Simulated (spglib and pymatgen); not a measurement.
```cif
data_Cl6Cu2Rb2
_chemical_formula_sum 'Rb2 Cu2 Cl6'
_space_group_name_H-M_alt 'P63/mmc'
_space_group_IT_number 194
_space_group_name_Hall '-P 6c 2c'
_cell_length_a 7.06061
_cell_length_b 7.06061
_cell_length_c 5.97463
_cell_angle_alpha 90.000
_cell_angle_beta 90.000
_cell_angle_gamma 120.000
loop_
_atom_site_label
_atom_site_type_symbol
_atom_site_symmetry_multiplicity
_atom_site_Wyckoff_symbol
_atom_site_fract_x
_atom_site_fract_y
_atom_site_fract_z
_atom_site_occupancy
Rb1 Rb 2 d 0.66667 0.33333 0.25000 1
Cu1 Cu 2 a 0.00000 0.00000 0.00000 1
Cl1 Cl 6 h 0.15888 0.31776 0.25000 1
```

Task: Do the factor-group analysis of the Γ-point phonons.

Result: Point group 6/mmm, 10 atoms in the primitive cell, 30 modes. Γ = A1g + A2g + 2B1g + E1g + 3E2g + 3A2u + B1u + 2B2u + 4E1u + 2E2u. Acoustic: A2u + E1u. IR active: 2A2u + 3E1u. Raman active: A1g + E1g + 3E2g. Silent: A2g + 2B1g + B1u + 2B2u + 2E2u. (Labels as in phonopy's character tables, standard setting.)

Task: Which tensor components does the point group allow?

Result: 
```
Item                                                                                    Value
------------------------  -------------------------------------------------------------------
Point group                                                                             6/mmm
Centre of inversion                                                                       yes
Chiral (Sohncke) group                                                                     no
Spontaneous polarisation                                                            forbidden
Dielectric tensor                                       2 independent; non-zero ε11, ε22, ε33
Piezoelectric tensor                                                                 all zero
Elastic tensor            5 independent; non-zero C11, C12, C13, C22, C23, C33, C44, C55, C66
```

(Cartesian frame: a along x, b in the xy plane; Voigt indices.)

The structure is the DFT-relaxed one (GGA, GGA+U or r2SCAN) of Materials Project entry mp-569526. Worked out with spglib and pymatgen to 0.01 Å.
